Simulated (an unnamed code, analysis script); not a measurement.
# Zigzag Os chain, bond 2.521 Å: anisotropy, cost against accuracy

Aim: the energy of a zigzag Os chain, bond 2.521 Å against the direction of its moments, and how it hangs on mesh and method.

Method: PBE, PAW set soft_1, in the unnamed code.

Report form: the programs' logs are mostly left out.

In doubt: warnings of the run leave room for a lower electronic state (unnamed code, analysis script), so energies may not be the lowest and differences between runs may mislead.

## (1) Set-up

The cell holds 2 atoms: 2 Os. Cell: a = 12.000 Å, b = 12.000 Å, c = 3.025 Å, α = 90.0°, β = 90.0°, γ = 90.0°. An idealised lattice of chosen spacing, in vacuum. Vacuum lies along a and b. The structure's axis is c.

As a file:

```cif
data_structure
_symmetry_space_group_name_H-M 'P 1'
_symmetry_Int_Tables_number 1
_cell_length_a 12.0000
_cell_length_b 12.0000
_cell_length_c 3.0252
_cell_angle_alpha 90.000
_cell_angle_beta 90.000
_cell_angle_gamma 90.000
_cell_volume 435.63
loop_
_atom_site_label
_atom_site_type_symbol
_atom_site_fract_x
_atom_site_fract_y
_atom_site_fract_z
_atom_site_occupancy
Os1 Os 0.41597 0.50000 0.00000 1
Os2 Os 0.58403 0.50000 0.50000 1
```

## (2) The collinear state

A collinear run comes first: it shows whether moments survive, and how large they are.

File input.yaml:

```yaml
crystal:
  lattice:
    - [12.0, 0.0, 0.0]
    - [0.0, 12.0, 0.0]
    - [0.0, 0.0, 3.0252]
  atoms:
    - { symbol: Os, position: [0.4159666667, 0.5, 0.0], spin: 1.0 }
    - { symbol: Os, position: [0.5840333333, 0.5, 0.5], spin: -1.0 }
magnetization:
  spin_polarized: true
kpoints:
  mp_grid: { grid: [1, 1, 9] }
hamiltonian:
  xc: pbe
  pseudopotentials: { kind: paw, paw: { folder: soft_1 } }
scf:
  occupations: { method: fermi_dirac, width: 0.1 }
  max_iter: 120
  convergence: { dr2_threshold: 1.0e-08 }
  lower_state_search: "off"
```

Started as:

```console
$ dft run input.yaml --threads 4 --pin off --max-ram 8192MiB --backend cpu --events-out ev --progress --plain --runs-dir out
```

Run time: 12 s. Hardware: 4 threads of Arm Neoverse V1, shared host; peak memory 0.59 GiB.

Spin moment in the atom's sphere by atom:

| atom | spin moment in the atom's sphere (μB) |
| --- | --- |
| Os1 | -1.57 |
| Os2 | -1.57 |

Tables count atoms from 1; parts of the log count from 0.

The run ends ferromagnetic, with a net moment of -4.54 μB a cell. The run left the order that was typed.

## (3) The same state on a denser mesh

Levels at the Fermi energy are partly filled, so moments and energy differences can hang on the k-mesh, and the state is solved again on a denser one.

input.yaml, the sections that differ from step 2:

```yaml
crystal:
  lattice:
    - [12.0, 0.0, 0.0]
    - [0.0, 12.0, 0.0]
    - [0.0, 0.0, 3.0252]
  atoms:
    - { symbol: Os, position: [0.4159666667, 0.5, 0.0], spin: -1.57 }
    - { symbol: Os, position: [0.5840333333, 0.5, 0.5], spin: -1.57 }
kpoints:
  mp_grid: { grid: [1, 1, 35] }
basis:
  ecutwfc: 420.0
checkpoint:
  read: start
  write: ck
  compress: false
  write_wavefunctions: false
  write_every: 100000
# magnetization, hamiltonian, scf: as in step 2
```

Wall time 4.8 s (4 threads); peak memory 0.76 GiB; 18 s of CPU time.

Spin moment in the atom's sphere by atom:

| atom | spin moment in the atom's sphere (μB) |
| --- | --- |
| Os1 | -1.56 |
| Os2 | -1.56 |

The run ends ferromagnetic, with a net moment of -4.51 μB a cell, against -4.54 μB on the first mesh.

The folder named start holds the saved collinear state.

## (4) Moments along the chain, mesh 1×1×24

Spin–orbit coupling ties the moments to the lattice. One self-consistent run is made for each direction, alike in all else, and the energies are subtracted.

input.yaml, the sections that differ from step 3:

```yaml
crystal:
  lattice:
    - [12.0, 0.0, 0.0]
    - [0.0, 12.0, 0.0]
    - [0.0, 0.0, 3.0252]
  atoms:
    - { symbol: Os, position: [0.4159666667, 0.5, 0.0], spin: 1.56, spin_axis: [0.0, 0.0, -1.0] }
    - { symbol: Os, position: [0.5840333333, 0.5, 0.5], spin: 1.56, spin_axis: [0.0, 0.0, -1.0] }
kpoints:
  mp_grid: { grid: [1, 1, 24] }
hamiltonian:
  xc: pbe
  noncollinear_xc: locally_collinear
  pseudopotentials: { kind: paw_fr, paw: { folder: soft_1 } }
magnetization:
  noncollinear: true
  spin_orbit: true
output:
  hubbard: { sites: [{ species: Os, l: d }] }
  write_density: true
  write_potential: true
  elf: true
  volumetric_format: npy
# scf, basis: as in step 3
# checkpoint: removed
```

Started as:

```console
$ dft run input.yaml --threads 2 --pin off --max-ram 4096MiB --backend cpu --events-out ev --progress --plain --runs-dir out
```

Wall time 1.9 min (2 threads); peak memory 1.3 GiB.

It ends ferromagnetic, with 1.32 μB on the largest site. The orbital moment of Os no. 1 has a size of 0.36 μB.

Orbital moment of the d or f shell by atom:

| atom | x (μB) | y (μB) | z (μB) | size |
| --- | --- | --- | --- | --- |
| Os1 | 0.000 | 0.000 | -0.357 | 0.357 |
| Os2 | 0.000 | 0.000 | -0.357 | 0.357 |

## (5) Moments across, x, mesh 1×1×24

input.yaml, the sections that differ from step 4:

```yaml
crystal:
  lattice:
    - [12.0, 0.0, 0.0]
    - [0.0, 12.0, 0.0]
    - [0.0, 0.0, 3.0252]
  atoms:
    - { symbol: Os, position: [0.4159666667, 0.5, 0.0], spin: 1.56, spin_axis: [-1.0, 0.0, 0.0] }
    - { symbol: Os, position: [0.5840333333, 0.5, 0.5], spin: 1.56, spin_axis: [-1.0, 0.0, 0.0] }
output:
  hubbard: { sites: [{ species: Os, l: d }] }
# kpoints, hamiltonian, scf, basis, magnetization: as in step 4
```

Elapsed: 14 min, on 2 threads; peak memory 1.5 GiB.

The run was cut off at the time left to it in the session, and no result is taken from it.

## (6) Moments across, y, mesh 1×1×24

input.yaml, the sections that differ from step 5:

```yaml
crystal:
  lattice:
    - [12.0, 0.0, 0.0]
    - [0.0, 12.0, 0.0]
    - [0.0, 0.0, 3.0252]
  atoms:
    - { symbol: Os, position: [0.4159666667, 0.5, 0.0], spin: 1.56, spin_axis: [0.0, -1.0, 0.0] }
    - { symbol: Os, position: [0.5840333333, 0.5, 0.5], spin: 1.56, spin_axis: [0.0, -1.0, 0.0] }
# kpoints, hamiltonian, scf, basis, magnetization, output: as in step 5
```

Elapsed: 3.2 min, on 2 threads; peak memory 1.2 GiB; 6.3 min of CPU time.

It ends ferromagnetic, with 1.25 μB on the largest site. The orbital moment of Os no. 1 has a size of 0.14 μB.

Between step 4 and this run (direction across, y) the value for the largest orbital moment of the d or f shell moves from 0.357 μB to 0.141 μB (-61 %).

## (7) Moments along the chain, mesh 1×1×35

The anisotropy is a small difference of large sums over k, so the mesh is changed to 1×1×35.

input.yaml, the sections that differ from step 6:

```yaml
crystal:
  lattice:
    - [12.0, 0.0, 0.0]
    - [0.0, 12.0, 0.0]
    - [0.0, 0.0, 3.0252]
  atoms:
    - { symbol: Os, position: [0.4159666667, 0.5, 0.0], spin: 1.56, spin_axis: [0.0, 0.0, -1.0] }
    - { symbol: Os, position: [0.5840333333, 0.5, 0.5], spin: 1.56, spin_axis: [0.0, 0.0, -1.0] }
kpoints:
  mp_grid: { grid: [1, 1, 35] }
# hamiltonian, scf, basis, magnetization, output: as in step 6
```

Run time: 2.3 min. Hardware: 2 threads; peak memory 1.3 GiB.

It ends ferromagnetic, with 1.32 μB on the largest site. The orbital moment of Os no. 1 has a size of 0.36 μB.

## (8) Moments across, x, mesh 1×1×35

input.yaml, the sections that differ from step 7:

```yaml
crystal:
  lattice:
    - [12.0, 0.0, 0.0]
    - [0.0, 12.0, 0.0]
    - [0.0, 0.0, 3.0252]
  atoms:
    - { symbol: Os, position: [0.4159666667, 0.5, 0.0], spin: 1.56, spin_axis: [-1.0, 0.0, 0.0] }
    - { symbol: Os, position: [0.5840333333, 0.5, 0.5], spin: 1.56, spin_axis: [-1.0, 0.0, 0.0] }
# kpoints, hamiltonian, scf, basis, magnetization, output: as in step 7
```

Run time: 14 min. Hardware: 2 threads; peak memory 1.8 GiB.

The run was cut off at the time left to it in the session, and no result is taken from it.

## (9) Force theorem on 1×1×35

The force theorem adds spin–orbit coupling to the states of one collinear run, with charge and longitudinal magnetisation frozen, and gives all directions at once.

input.yaml, the sections that differ from step 8:

```yaml
crystal:
  lattice:
    - [12.0, 0.0, 0.0]
    - [0.0, 12.0, 0.0]
    - [0.0, 0.0, 3.0252]
  atoms:
    - { symbol: Os, position: [0.4159666667, 0.5, 0.0], spin: -1.56 }
    - { symbol: Os, position: [0.5840333333, 0.5, 0.5], spin: -1.56 }
magnetization:
  spin_polarized: true
hamiltonian:
  xc: pbe
  pseudopotentials: { kind: paw, paw: { folder: soft_1 } }
output:
  eigenstates:
    nscf_kmesh: { grid: [1, 1, 35] }
    top_band: c200
    magnetocrystalline_anisotropy: { directions: [[0, 0, 1], [1, 0, 0], [0, 1, 0]] }
checkpoint:
  read: start
# kpoints, scf, basis: as in step 8
```

It took 3.5 min on 2 threads; peak memory 1.8 GiB.

magnetocrystalline_anisotropy.tsv:

```text
# direction_x	direction_y	direction_z	energy_mev	energy_tetrahedra_mev	beyond_first_order_mev	atom_0_mev	atom_1_mev	spread_mev	spread_tetrahedra_mev	orbital_0_along_direction_mub	orbital_1_along_direction_mub
# format = dft-magnetocrystalline-anisotropy/3
# nscf_kmesh_grid = 1 1 35
# nscf_kmesh_shift = 0 0 0
# n_bands = 216
# occupation_method = fermi_dirac
# smearing_width_ev = 0.1
# xc_rung = gga
# a1_ang = 12 0 0
# a2_ang = 0 12 0
# a3_ang = 0 0 3.0252
# atom = 0 Os 0.415967 0.5 0
# atom = 1 Os 0.584033 0.5 0.5
# kernel_functional = own
# kernel_scale = 1.23211
# goldstone_residual = 0.0720164
# bands_end_over_fermi_ev = 35.3286
# easy_direction_run = 2
# easy_direction_tetrahedra = 2
0	0	1	0	0	1.83726	0	0	0	0	-0.2665	-0.2665
1	0	0	-22.6995	-14.9354	0.185164	-13.7384	-13.7384	0.773071	9.69308	-0.27997	-0.27997
0	1	0	-46.8143	-35.0857	1.56681	-18.913	-18.913	0.501938	7.40336	-0.0982367	-0.0982367
```

The spin–orbit runs not shown (1) differ from those above in the direction alone.

## (10) Other settings

A test of how the program answers to a changed input.

File input.yaml:

```yaml
crystal:
  lattice:
    - [12.0, 0.0, 0.0]
    - [0.0, 12.0, 0.0]
    - [0.0, 0.0, 3.0252]
  atoms:
    - { symbol: Os, position: [0.4159666667, 0.5, 0.0], spin: 1.56, spin_axis: [0, 0, 0] }
    - { symbol: Os, position: [0.5840333333, 0.5, 0.5], spin: 1.56, spin_axis: [0, 0, 0] }
kpoints:
  mp_grid: { grid: [1, 1, 24] }
hamiltonian:
  xc: pbe
  noncollinear_xc: locally_collinear
  pseudopotentials: { kind: paw_fr, paw: { folder: soft_1 } }
scf:
  occupations: { method: fermi_dirac, width: 0.1 }
  max_iter: 60
  convergence: { dr2_threshold: 1.0e-08 }
  lower_state_search: "off"
basis:
  ecutwfc: 420.0
magnetization:
  noncollinear: true
  spin_orbit: true
output:
  hubbard: { sites: [{ species: Os, l: d }] }
```

Started as:

```console
$ dft run input.yaml --threads 4 --pin off --max-ram 8192MiB --backend cpu --events-out ev --progress --plain --runs-dir out
```

Elapsed: 0.03 s, on 4 threads; peak memory 0.034 GiB.

The run ended with an error.

The program's message: “Error: invalid value for `crystal.atoms`: atom 0 (Os): spin_axis must be finite and non-zero; got [0.0, 0.0, 0.0]”

The change that led to it: crystal = "atoms' starts".

## (11) The ladder

Directions (Cartesian, up to a sign that does not matter): along the chain = (0, 0, 1); across, x = (1, 0, 0); across, y = (0, 1, 0).

Energies by direction:

| method | basis | mesh | smearing (eV) | E along the chain (meV/cell) | E across, x (meV/cell) | E across, y (meV/cell) | cost of the runs that converged (core minutes) |
| --- | --- | --- | --- | --- | --- | --- | --- |
| self-consistent | PAW set soft_1 | 1x1x24 | 0.1 | 0 | - | -54.98 | 10.01 |
| self-consistent | PAW set soft_1 | 1x1x35 | 0.1 | 0 | - | -54.93 | 16.26 |
| force theorem | PAW set soft_1 | 1x1x35 | 0.1 | 0 | -22.7 | -46.81 | 6.959 |

Atoms are numbered from 1 in the order of the input (the log counts from 0); those that repeat these sizes, with either sign, are left out. Spin and orbital moments of the d and f shells:

| method | basis | mesh | direction | atom | shell spin along it (μB) | orbital moment along it (μB) |
| --- | --- | --- | --- | --- | --- | --- |
| self-consistent | PAW set soft_1 | 1x1x24 | along the chain | Os no. 1 | -1.702 | -0.3573 |
| self-consistent | PAW set soft_1 | 1x1x24 | across, y | Os no. 1 | -1.613 | -0.1406 |
| self-consistent | PAW set soft_1 | 1x1x35 | along the chain | Os no. 1 | -1.702 | -0.3573 |
| self-consistent | PAW set soft_1 | 1x1x35 | across, y | Os no. 1 | -1.613 | -0.1406 |

## (12) Summary of results

- easy direction among those tried, spin–orbit part: across, y
- hardest less easiest direction, mesh 1x1x35: 46.8 meV a cell of 2 atoms
- orbital moment of Os no. 1 along its axis, moments across, y: -0.141 μB

**Reading.** The easy direction among those tried is across, y, by 46.8 meV a cell against the hardest one tried, on the mesh 1x1x35. Summed by tetrahedra, the force-theorem run gives -14.9 meV for E(across, x) − E(along the chain) in place of -22.7, so the result still hangs on the treatment of the Fermi surface. In some runs the magnetisation had not met its own threshold when the density had. On Os no. 1 the orbital moment's part along the typed axis, for moments across, y, is parallel to the spin, 8.7 % of it. Magnetic dipole terms are not in these energies. Point dipoles of the size of the site spins add 0.018 meV for «across, x» and 0.039 meV for «across, y» against «along the chain», which leaves the lowest direction as it is. All of this holds for the ferromagnetic order, the only one run; whether the real compound orders so is not tested. Energies are free energies at a smearing of 0.1 eV, and with partly filled levels differences shift, at times strongly, as the smearing goes to zero. The cell was taken as built, with atoms unrelaxed. In doubt: the program's search for lower states was switched off, so a lower magnetic state than those reached may exist.

[Logs and program files are shortened in this print: banners, set-up blocks, solver, clock and traceback lines can be left out without a mark of their own.]

[Logs are printed without paths, hosts, clocks, repeated set-up lines and the standing remarks that a program may print on its own settings, such as how far it seeks lower states.]

[Hosts, paths, dates, database ids (printed as entryN), source tags and the programs' standing remarks are cut or masked in the printed files.]
